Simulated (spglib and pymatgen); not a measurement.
```cif
data_C16Ti32
_chemical_formula_sum 'Ti32 C16'
_space_group_name_H-M_alt 'Fd-3m :1'
_space_group_IT_number 227
_space_group_name_Hall 'F 4d 2 3 -1d'
_cell_length_a 8.62500
_cell_length_b 8.62500
_cell_length_c 8.62500
_cell_angle_alpha 90.000
_cell_angle_beta 90.000
_cell_angle_gamma 90.000
loop_
_atom_site_label
_atom_site_type_symbol
_atom_site_symmetry_multiplicity
_atom_site_Wyckoff_symbol
_atom_site_fract_x
_atom_site_fract_y
_atom_site_fract_z
_atom_site_occupancy
Ti1 Ti 32 e 0.38106 0.38106 0.38106 1
C1 C 16 d 0.62500 0.62500 0.62500 1
```

Question: Decompose the zone-centre vibrations into irreducible representations and say which are IR or Raman active.

Answer: Point group m-3m, 12 atoms in the primitive cell, 36 modes. Γ = A1g + Eg + T1g + 2T2g + 2A2u + 2Eu + 4T1u + 2T2u. Acoustic: T1u. IR active: 3T1u. Raman active: A1g + Eg + 2T2g. Silent: T1g + 2A2u + 2Eu + 2T2u. (Labels as in phonopy's character tables, standard setting.)

The structure is the DFT-relaxed one (GGA, GGA+U or r2SCAN) of Materials Project entry mp-10721. By spglib and pymatgen, symprec 0.01 Å.
